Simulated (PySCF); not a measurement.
Gas-phase reaction: 2 AlHCl2 + 4 O → Al2O2 + 2 HOCl + Cl2

Energies from PySCF, thermal terms from the rigid-rotor harmonic-oscillator model, ideal gas at 1 bar. † marks an energy on the PBE0/def2-TZVP geometry and frequencies; other levels use their own. MP2 and CCSD(T) freeze the core. Open shells (unrestricted): O (multiplicity 3); the rest are closed-shell singlets. Spin-orbit splitting is ignored; it lowers the true energy and changes the entropy of O. AlHCl2: computed as isolated molecules; such fragments, hydroxides, amides, oligomers or adducts are transient or little studied in the gas. MP2 isn't extrapolated to the basis-set limit. CCSD(T) isn't extrapolated to the basis-set limit. Strong static correlation: Al2O2. Warning, large T1 diagnostic: Al2O2 (CCSD(T)/def2-TZVPP†).

```json
[
 {"level": "BLYP/def2-TZVP†", "ΔH°(298 K), kJ": "-904"},
 {"level": "CCSD(T)/def2-TZVPP†", "ΔH°(298 K), kJ": "-718"},
 {"level": "M06-2X/def2-TZVP†", "ΔH°(298 K), kJ": "-763"},
 {"level": "MP2/def2-TZVPP†", "ΔH°(298 K), kJ": "___"},
 {"level": "PBE0/def2-SVP†", "ΔH°(298 K), kJ": "-638"},
 {"level": "PBE0/def2-TZVP", "ΔH°(298 K), kJ": "___"},
 {"level": "r2SCAN/def2-TZVP†", "ΔH°(298 K), kJ": "-768"},
 {"level": "ωB97M-V/def2-TZVP†", "ΔH°(298 K), kJ": "___"},
 {"level": "ωB97X-V/def2-TZVP†", "ΔH°(298 K), kJ": "___"}
]
```

Task: Fill in the missing entries.

Result: 
- MP2/def2-TZVPP†, ΔH°(298 K), kJ: -831
- PBE0/def2-TZVP, ΔH°(298 K), kJ: -737
- ωB97M-V/def2-TZVP†, ΔH°(298 K), kJ: -740
- ωB97X-V/def2-TZVP†, ΔH°(298 K), kJ: -690
